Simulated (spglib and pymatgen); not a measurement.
Space group Pnma (No. 62); a = 7.0489 Å, b = 13.9093 Å, c = 7.3629 Å, α = 90.00°, β = 90.00°, γ = 90.00°

| atom | site | symmetry | x | y | z |
|---|---|---|---|---|---|
| Er | 8d | 1 | 0.0117 | 0.5971 | 0.1768 |
| Sc | 4c | .m. | 0.1626 | 0.2500 | 0.5036 |
| Sc | 8d | 1 | 0.3299 | 0.1256 | 0.1769 |
| Si | 4c | .m. | 0.0333 | 0.2500 | 0.1132 |
| Si | 4c | .m. | 0.2146 | 0.7500 | 0.3706 |
| Si | 8d | 1 | 0.1590 | 0.0386 | 0.4657 |

Primitive lattice vectors (Å):
```
 7.0489   0.0000   0.0000
 0.0000  13.9093   0.0000
 0.0000   0.0000   7.3629
```

Q: Give the reciprocal lattice vectors (with 2π) and the volume of the Brillouin zone.

A: rows in 1/Å:
```
0.8914  0.0000  0.0000
0.0000  0.4517  0.0000
0.0000  0.0000  0.8534
```

Zone volume 0.3436 Å⁻³.

Q: How many irreducible k-points remain of a Γ-centred 3×2×3 mesh, with time reversal?

A: 8 of 18.

Coordinates from mp-1212960 of the Materials Project (computed, not measured). Analysis: spglib and pymatgen, 0.01 Å.
